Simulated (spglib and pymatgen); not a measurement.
```cif
data_Pd6Ta8Te32
_chemical_formula_sum 'Ta8 Te32 Pd6'
_space_group_name_H-M_alt 'C2/m'
_space_group_IT_number 12
_space_group_name_Hall '-C 2y'
_cell_length_a 21.89710
_cell_length_b 3.78856
_cell_length_c 18.10776
_cell_angle_alpha 90.000
_cell_angle_beta 119.110
_cell_angle_gamma 90.000
loop_
_atom_site_label
_atom_site_type_symbol
_atom_site_symmetry_multiplicity
_atom_site_Wyckoff_symbol
_atom_site_fract_x
_atom_site_fract_y
_atom_site_fract_z
_atom_site_occupancy
Ta1 Ta 4 i 0.08280 0.00000 0.84890 1
Ta2 Ta 4 i 0.20820 0.00000 0.58290 1
Te1 Te 4 i 0.37900 0.00000 0.01830 1
Te2 Te 4 i 0.03850 0.00000 0.12120 1
Te3 Te 4 i 0.01750 0.50000 0.26520 1
Te4 Te 4 i 0.07720 0.00000 0.68450 1
Te5 Te 4 i 0.31370 0.00000 0.13500 1
Te6 Te 4 i 0.22530 0.50000 0.24810 1
Te7 Te 4 i 0.39850 0.00000 0.48210 1
Te8 Te 4 i 0.19240 0.00000 0.41160 1
Pd1 Pd 2 b 0.00000 0.50000 0.00000 1
Pd2 Pd 4 i 0.32900 0.00000 0.30760 1
```

**Question.** List the strongest reflections for Cu Kα radiation (λ = 1.54184 Å).

**Answer.** Simulated powder pattern, Cu Kα, λ = 1.54184 Å (kinematic, ideal powder, no thermal factors, no anomalous dispersion; the 30 strongest lines at most, above 1 %, up to 2θ = 90°):

| 2θ (°) | d (Å) | I/Imax (%) | hkl |
|---|---|---|---|
| 12.94 | 6.843 | 100 | (201) |
| 29.34 | 3.044 | 15 | (311) |
| 29.68 | 3.010 | 22 | (-4 0 6) |
| 30.47 | 2.934 | 16 | (-2 0 6) |
| 30.71 | 2.911 | 10 | (113) |
| 31.22 | 2.865 | 49 | (-5 1 2) |
| 31.43 | 2.846 | 16 | (-1 1 4) |
| 31.75 | 2.818 | 43 | (-5 1 1) |
| 32.74 | 2.735 | 9.2 | (-8 0 3) |
| 33.02 | 2.712 | 7.2 | (-8 0 4) |
| 33.89 | 2.645 | 6.7 | (205) |
| 34.65 | 2.589 | 31 | (114) |
| 35.12 | 2.555 | 5.4 | (-8 0 1) |
| 36.12 | 2.487 | 6.6 | (-2 0 7) |
| 38.21 | 2.356 | 13 | (-3 1 6) |
| 38.73 | 2.325 | 6.2 | (-7 1 1) |
| 38.85 | 2.318 | 11 | (512) |
| 39.37 | 2.289 | 14 | (-7 1 5) |
| 39.89 | 2.260 | 12 | (007) |
| 40.71 | 2.216 | 13 | (710) |
| 41.62 | 2.170 | 5.4 | (-7 1 6)+(-10 0 5) |
| 44.55 | 2.034 | 15 | (-7 1 7) |
| 44.61 | 2.031 | 21 | (315) |
| 48.03 | 1.894 | 25 | (020) |
| 49.96 | 1.826 | 6.9 | (221) |
| 50.78 | 1.798 | 6.5 | (10 0 1) |
| 53.57 | 1.711 | 5.8 | (804) |
| 57.48 | 1.603 | 6.6 | (-4 2 6) |
| 64.15 | 1.452 | 6.1 | (027) |
| 76.17 | 1.250 | 9.4 | (-15 1 1) |

Structure: Materials Project mp-510426, relaxed with DFT. Worked out with spglib and pymatgen to 0.01 Å.
